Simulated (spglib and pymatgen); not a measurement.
Film: YTl, Pm-3m (No. 221), a = b = c = 3.7776 Å, α = β = γ = 90.00°.

Substrate: Pt, Fm-3m (No. 225), a = b = c = 3.9432 Å, α = β = γ = 90.00°; face (001).

**Question.** How well do low-index faces of YTl match Pt (001)? Give a small common cell within about 3 % in length and 1 % in angle.

**Answer.** Several could match; the one computed here: lattice matching after Zur and McGill, cells up to 250 Å², about 3 % in length and 1 % in angle, strain as put on the film; geometry alone, chemistry at the interface ignored.

```json
[
 {"film face": "(001)", "film meshes": "5", "substrate meshes": "9", "area (Å²)": "70.0", "side 1 (Å)": "8.36", "side 2 (Å)": "8.36", "angle (°)": "90.0", "strain 1 (%)": "-1.0", "strain 2 (%)": "-1.0"},
 {"film face": "(110)", "film meshes": "none", "substrate meshes": "–", "area (Å²)": "–", "side 1 (Å)": "–", "side 2 (Å)": "–", "angle (°)": "–", "strain 1 (%)": "–", "strain 2 (%)": "–"},
 {"film face": "(111)", "film meshes": "none", "substrate meshes": "–", "area (Å²)": "–", "side 1 (Å)": "–", "side 2 (Å)": "–", "angle (°)": "–", "strain 1 (%)": "–", "strain 2 (%)": "–"},
 {"film face": "(211)", "film meshes": "6", "substrate meshes": "27", "area (Å²)": "209.9", "side 1 (Å)": "13.94", "side 2 (Å)": "16.26", "angle (°)": "67.8", "strain 1 (%)": "-1.4", "strain 2 (%)": "+1.4"}
]
```

Pt: Structure: Materials Project mp-126, relaxed with DFT.

The structure is the DFT-relaxed one (GGA, GGA+U or r2SCAN) of Materials Project entry mp-11575. Worked out with spglib and pymatgen to 0.01 Å.
